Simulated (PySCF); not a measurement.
Gas-phase reaction: 2 SnHCl₃ + 2 H₂O₂ → Sn₂O₂ + 2 O + 6 HCl

Method: PySCF energies plus ideal-gas RRHO corrections (1 bar). † marks an energy on the PBE0/def2-TZVP geometry and frequencies; other levels use their own. MP2 and CCSD(T) freeze the core. Open shells (unrestricted): O (multiplicity 3); the rest are closed-shell singlets. Spin-orbit splitting is ignored; it lowers the true energy and changes the entropy of O. Sn: scalar-relativistic def2 core potential, no spin-orbit coupling. SnHCl₃, Sn₂O₂: computed as isolated molecules; such fragments, hydroxides, amides, oligomers or adducts are transient or little studied in the gas. MP2 isn't extrapolated to the basis-set limit. CCSD(T) isn't extrapolated to the basis-set limit. Warning, large T1 diagnostic: Sn₂O₂ (CCSD(T)/def2-TZVPP†).

| level | ΔH°(298 K), kJ |
|---|---|
| BLYP/def2-TZVP† | ? |
| CCSD(T)/def2-TZVPP† | 583 |
| MP2/def2-TZVPP† | ? |
| PBE/def2-SVP | 757 |
| PBE/def2-TZVP† | 703 |
| PBE0/def2-SVP† | ? |

Task: Complete the blanks.

Result: 
- BLYP/def2-TZVP†, ΔH°(298 K), kJ: 591
- MP2/def2-TZVPP†, ΔH°(298 K), kJ: 610
- PBE0/def2-SVP†, ΔH°(298 K), kJ: 704
